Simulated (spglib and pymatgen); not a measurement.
# Nd(GeAu)$_{2}$ in I4/mmm

Space group I4/mmm (No. 139); a = b = 4.410 Å, c = 10.475 Å, α = β = γ = 90.00°

```
atom  site  symmetry       x       y       z
----  ----  --------  ------  ------  ------
Nd      2a     4/mmm  0.0000  0.0000  0.0000
Ge      4e       4mm  0.0000  0.0000  0.3836
Au      4d      -4m2  0.0000  0.5000  0.2500
```

In the conventional cell, repeated periodically, the Au atom at (0.0000, 0.5000, 0.2500) of the first cell is removed; no atom relaxes.

Q: What space group results, and how do the sites split?

A: Tetragonal, point group -42m (order 8, from 16), Pearson symbol tP9. (No energy is implied.) Sites in one of the equivalent settings:

Space group P-4m2 (No. 115); a = b = 4.410 Å, c = 10.475 Å, α = β = γ = 90.00°

| atom | site | symmetry | x | y | z |
|---|---|---|---|---|---|
| Nd | 2g | 2mm. | 0.0000 | 0.5000 | 0.2500 |
| Ge | 2g | 2mm. | 0.5000 | 0.0000 | 0.1336 |
| Au | 1a | -4m2 | 0.0000 | 0.0000 | 0.0000 |
| Ge | 2g | 2mm. | 0.5000 | 0.0000 | 0.3664 |
| Au | 1d | -4m2 | 0.0000 | 0.0000 | 0.5000 |
| Au | 1c | -4m2 | 0.5000 | 0.5000 | 0.5000 |

Structure: Materials Project mp-1068797, relaxed with DFT. Analysis: spglib and pymatgen, 0.01 Å.
